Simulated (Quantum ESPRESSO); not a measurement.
## Quadrupole interaction in Rb2NaSbBr6

```yaml
crystal:
  lattice:
    - [0.00000, 5.73125, 5.73125]
    - [5.73125, 0.00000, 5.73125]
    - [5.73125, 5.73125, 0.00000]
  atoms:
    - { symbol: Rb, position: [0.75000, 0.75000, 0.75000] }
    - { symbol: Rb, position: [0.25000, 0.25000, 0.25000] }
    - { symbol: Na, position: [0.50000, 0.50000, 0.50000] }
    - { symbol: Sb, position: [0.00000, 0.00000, 0.00000] }
    - { symbol: Br, position: [0.75480, 0.24520, 0.24520] }
    - { symbol: Br, position: [0.24520, 0.75480, 0.75480] }
    - { symbol: Br, position: [0.24520, 0.75480, 0.24520] }
    - { symbol: Br, position: [0.75480, 0.24520, 0.75480] }
    - { symbol: Br, position: [0.24520, 0.24520, 0.75480] }
    - { symbol: Br, position: [0.75480, 0.75480, 0.24520] }
```
Geometry: a computed entry of the Materials Project; it was not checked against measured cells. It is Rb2NaSbBr6 in Fm-3m; whether this form has been observed was not checked. Stability against distortions was not tested.

Principal values are ordered |Vxx| ≤ |Vyy| ≤ |Vzz|, η = (Vxx − Vyy)/Vzz, and C_Q = eQVzz/h is given by its size. Cores are frozen. Against all-electron runs on small test molecules, this scheme's |Vzz| missed by −5 % on Br. Static lattice: thermal averaging is not included.

Quadrupole moments taken as inputs (sizes, barn, from the tables of PySCF and pymatgen): ⁸⁵Rb 0.276, ²³Na 0.104, ¹²¹Sb 0.543, ⁷⁹Br 0.313.

Problem. What do the calculations give at each independent site (field gradients by a PBE PAW density (pw.x of a modified build of Quantum ESPRESSO, JTH datasets) with the all-electron reconstruction of Petrilli and co-workers, 30 Ha, k-mesh 4×4×4 through Γ)?

Solution. 
| site | site symmetry | Vzz (10²¹ V/m²) | η_Q | ∣C_Q∣ (MHz) |
|---|---|---|---|---|
| Rb (atoms 1, 2) | -43m | 0 | – | 0 (⁸⁵Rb) |
| Na (atom 3) | m-3m | 0 | – | 0 (²³Na) |
| Sb (atom 4) | m-3m | 0 | – | 0 (¹²¹Sb) |
| Br (atoms 5, 6, 7, 8, 9, 10) | 4mm | 23.97 | 0.00 | 181 (⁷⁹Br) |
